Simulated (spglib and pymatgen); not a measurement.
An unreduced description of a crystal follows.

```xyz
7
Lattice="4.6819 -4.6819 0.0000 2.3410 2.3410 8.7177 -2.3410 2.3410 8.7177" Properties=species:S:1:pos:R:3 pbc="T T T"
Bi     4.2426    -2.6127     6.8266
Bi     1.9016    -0.2718    10.6616
O      1.9016    -0.2718     4.3853
Sm     1.9016     2.0692    13.1029
Sm     4.2426    -0.2718    13.1029
Sm     1.9016    -0.2718     7.4338
Sm    -0.4393     2.0692    10.0544
```

### Question
What is the symmetry of this crystal? Give space group, standard cell and sites.

### Answer
Tetragonal, point group 4/mmm, Pearson symbol tI14; the primitive cell holds 7 atoms. Sites, in one of the equivalent choices of origin:

Space group I4/mmm (No. 139); a = 4.682 Å, b = 4.682 Å, c = 17.435 Å, α = 90.00°, β = 90.00°, γ = 90.00°

| atom | site | symmetry | x | y | z |
|---|---|---|---|---|---|
| Sm | 4c | mmm. | 0.0000 | 0.5000 | 0.0000 |
| Sm | 4e | 4mm | 0.0000 | 0.0000 | 0.1748 |
| Bi | 4e | 4mm | 0.0000 | 0.0000 | 0.3600 |
| O | 2a | 4/mmm | 0.0000 | 0.0000 | 0.0000 |

Coordinates from mp-1077975 of the Materials Project (computed, not measured). Analysis: spglib and pymatgen, 0.01 Å.
